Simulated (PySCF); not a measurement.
Gas-phase reaction: 3 GeH2 + 4 C3H8 = Ge3H8 + 3 C4H10 (isobutane)

Method: PySCF energies plus ideal-gas RRHO corrections (1 bar). † marks an energy on the PBE0/def2-TZVP geometry and frequencies. MP2 freezes the core. All species are closed-shell singlets. Ge: all electrons, no relativistic terms. GeH2: computed as isolated molecules; such fragments, hydroxides, amides, oligomers or adducts are transient or little studied in the gas. MP2 isn't extrapolated to the basis-set limit.

M06-2X/def2-TZVP† gives ΔH°(298 K) = -507 kJ.

Q: What do MP2/def2-SVP†, ωB97X-V/def2-TZVP†, LDA/def2-TZVP† give?

A: MP2/def2-SVP†: -578 kJ; ωB97X-V/def2-TZVP†: -551 kJ; LDA/def2-TZVP†: -657 kJ. For scale, ΔH°(298 K) is -507 kJ at this level, -512 kJ at ωB97M-V/def2-TZVP†, and runs from -657 to -397 kJ over the 17 levels computed.
